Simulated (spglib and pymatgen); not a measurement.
Space group P2₁/c (No. 14); a = 4.443 Å, b = 7.852 Å, c = 13.742 Å, α = 90.00°, β = 91.08°, γ = 90.00°

| atom | site | symmetry | x | y | z |
|---|---|---|---|---|---|
| K | 4e | 1 | 0.2845 | 0.4558 | 0.1562 |
| Pd | 2a | -1 | 0.0000 | 0.0000 | 0.0000 |
| C | 4e | 1 | 0.8419 | 0.1229 | 0.1153 |
| C | 4e | 1 | 0.1495 | 0.2785 | 0.4486 |
| N | 4e | 1 | 0.7536 | 0.1995 | 0.1825 |
| N | 4e | 1 | 0.2348 | 0.1459 | 0.4207 |

Task: Do the factor-group analysis of the Γ-point phonons.

Result: Point group 2/m, 22 atoms in the primitive cell, 66 modes. Γ = 15Ag + 15Bg + 18Au + 18Bu. Acoustic: Au + 2Bu. IR active: 17Au + 16Bu. Raman active: 15Ag + 15Bg. Silent: none. (Labels as in phonopy's character tables, standard setting.)

Structure: Materials Project mp-11893, relaxed with DFT. (spglib and pymatgen; tolerance 0.01 Å.)
